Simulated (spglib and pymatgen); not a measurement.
```
CELL_PARAMETERS angstrom
      0.00000     4.70737     4.70737
      4.70737     0.00000     4.70737
      4.70737     4.70737     0.00000
ATOMIC_POSITIONS crystal
  K  0.50000 0.50000 0.50000
  Cs 0.75000 0.75000 0.75000
  Cs 0.25000 0.25000 0.25000
  Mo 0.00000 0.00000 0.00000
  F  0.77614 0.22386 0.77614
  F  0.22386 0.77614 0.22386
  F  0.77614 0.22386 0.22386
  F  0.22386 0.77614 0.77614
  F  0.77614 0.77614 0.22386
  F  0.22386 0.22386 0.77614
```

**Question.** Give it as an XYZ file.

**Answer.** 
```xyz
10
Lattice="0.0000 4.7074 4.7074 4.7074 0.0000 4.7074 4.7074 4.7074 0.0000" Properties=species:S:1:pos:R:3 pbc="T T T"
K      4.7074     4.7074     4.7074
Cs     7.0610     7.0610     7.0610
Cs     2.3537     2.3537     2.3537
Mo     0.0000     0.0000     0.0000
F      4.7074     7.3071     4.7074
F      4.7074     2.1076     4.7074
F      2.1076     4.7074     4.7074
F      7.3071     4.7074     4.7074
F      4.7074     4.7074     7.3071
F      4.7074     4.7074     2.1076
```

Coordinates from mp-557133 of the Materials Project (computed, not measured). Worked out with spglib and pymatgen to 0.01 Å.
